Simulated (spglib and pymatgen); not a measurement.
# P₃RuO₉ in P-1

Space group P-1 (No. 2); a = 5.046 Å, b = 6.996 Å, c = 10.342 Å, α = 98.71°, β = 92.42°, γ = 92.33°

| atom | site | symmetry | x | y | z |
|---|---|---|---|---|---|
| P | 2i | 1 | 0.4726 | 0.0423 | 0.8187 |
| P | 2i | 1 | 0.2406 | 0.3130 | 0.2287 |
| P | 2i | 1 | 0.4971 | 0.3299 | 0.6393 |
| Ru | 1a | -1 | 0.0000 | 0.0000 | 0.0000 |
| Ru | 1g | -1 | 0.0000 | 0.5000 | 0.5000 |
| O | 2i | 1 | 0.4872 | 0.1792 | 0.2317 |
| O | 2i | 1 | 0.0947 | 0.2701 | 0.0980 |
| O | 2i | 1 | 0.3339 | 0.8790 | 0.0720 |
| O | 2i | 1 | 0.2046 | 0.3558 | 0.6243 |
| O | 2i | 1 | 0.3404 | 0.6659 | 0.4769 |
| O | 2i | 1 | 0.1838 | 0.0673 | 0.8413 |
| O | 2i | 1 | 0.3827 | 0.5203 | 0.2378 |
| O | 2i | 1 | 0.5353 | 0.1313 | 0.6903 |
| O | 2i | 1 | 0.0844 | 0.2987 | 0.3467 |

Question: Generate every atomic position in the conventional cell.

Answer: 26 atoms, in fractional coordinates:

```
atom       x       y       z
----  ------  ------  ------
P     0.4726  0.0423  0.8187
P     0.5274  0.9577  0.1813
P     0.2406  0.3130  0.2287
P     0.7594  0.6870  0.7713
P     0.4971  0.3299  0.6393
P     0.5029  0.6701  0.3607
Ru    0.0000  0.0000  0.0000
Ru    0.0000  0.5000  0.5000
O     0.4872  0.1792  0.2317
O     0.5128  0.8208  0.7683
O     0.0947  0.2701  0.0980
O     0.9053  0.7299  0.9020
O     0.3339  0.8790  0.0720
O     0.6661  0.1210  0.9280
O     0.2046  0.3558  0.6243
O     0.7954  0.6442  0.3757
O     0.3404  0.6659  0.4769
O     0.6596  0.3341  0.5231
O     0.1838  0.0673  0.8413
O     0.8162  0.9327  0.1587
O     0.3827  0.5203  0.2378
O     0.6173  0.4797  0.7622
O     0.4647  0.8687  0.3097
O     0.5353  0.1313  0.6903
O     0.0844  0.2987  0.3467
O     0.9156  0.7013  0.6533
```

Coordinates from mp-558870 of the Materials Project (computed, not measured). (spglib and pymatgen; tolerance 0.01 Å.)
